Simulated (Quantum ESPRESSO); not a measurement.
## Quadrupole interaction in RbBr (changed cell)

```
CELL_PARAMETERS angstrom
      0.00000     3.42139     3.52507
      3.42139     0.00000     3.52507
      3.42139     3.42139     0.00000
ATOMIC_POSITIONS crystal
  Rb 0.00000 0.00000 0.00000
  Br 0.50000 0.50000 0.50000
```
The cell was made here from a computed Materials Project entry: strained by +2 % along the cube axis and by -1 % across it, atoms relaxed (PBE without dispersion, pw.x of a modified build of Quantum ESPRESSO, symmetry kept). The parent is RbBr in Fm-3m; whether this form has been observed was not checked. Stability against distortions was not tested.

Computed: field gradients by PBE PAW (JTH datasets; density from pw.x of Quantum ESPRESSO, gradients reconstructed from it by a script), 20 Ha, k-mesh 6×6×6 through Γ.

| site | site symmetry | Vzz (10²¹ V/m²) | η_Q | ∣C_Q∣ (MHz) |
|---|---|---|---|---|
| Rb (atom 1) | 4/mmm | 1.08 | 0.00 | 7.20 (⁸⁵Rb) |
| Br (atom 2) | 4/mmm | 0.61 | 0.00 | 4.60 (⁷⁹Br) |

Quadrupole moments taken as inputs (sizes, barn, from the tables of PySCF and pymatgen): ⁸⁵Rb 0.276, ⁷⁹Br 0.313.

Principal values are ordered |Vxx| ≤ |Vyy| ≤ |Vzz|, η = (Vxx − Vyy)/Vzz, and C_Q = eQVzz/h is given by its size. Cores are frozen. Against all-electron runs on small test molecules, this scheme's |Vzz| missed by −5 % on Br. Rb had no test against all-electron runs.
